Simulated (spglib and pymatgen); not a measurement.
Space group Cmmm (No. 65); a = 14.8033 Å, b = 22.1943 Å, c = 3.7642 Å, α = 90.00°, β = 90.00°, γ = 90.00°

| atom | site | symmetry | x | y | z |
|---|---|---|---|---|---|
| Nd | 8p | ..m | 0.2477 | 0.1688 | 0.0000 |
| Nd | 4i | m2m | 0.0000 | 0.3750 | 0.0000 |
| Nd | 4i | m2m | 0.0000 | 0.1620 | 0.0000 |
| Nd | 2a | mmm | 0.0000 | 0.0000 | 0.0000 |
| Nd | 4g | 2mm | 0.3132 | 0.0000 | 0.0000 |
| In | 8q | ..m | 0.1022 | 0.2653 | 0.5000 |
| In | 8q | ..m | 0.1507 | 0.0695 | 0.5000 |
| In | 2c | mmm | 0.0000 | 0.5000 | 0.5000 |
| Ni | 8q | ..m | 0.3468 | 0.1017 | 0.5000 |

Task: Describe the stacking of atomic layers parallel to (001) and the surface mesh of an ideal cut.

Result: Surface mesh 13.339 Å × 13.339 Å, angle 112.6°, area 164.27 Å². The stacking repeats (up to a lateral shift) every 3.764 Å. Layers (atoms within 0.1 Å grouped), per mesh:

```json
[
 {"layer": "1", "height (Å)": "0.00", "atoms": "Nd11", "gap to next (Å)": "1.88"},
 {"layer": "2", "height (Å)": "1.88", "atoms": "In9 Ni4", "gap to next (Å)": "1.88"}
]
```

The structure is the DFT-relaxed one (GGA, GGA+U or r2SCAN) of Materials Project entry mp-985562. By spglib and pymatgen, symprec 0.01 Å.
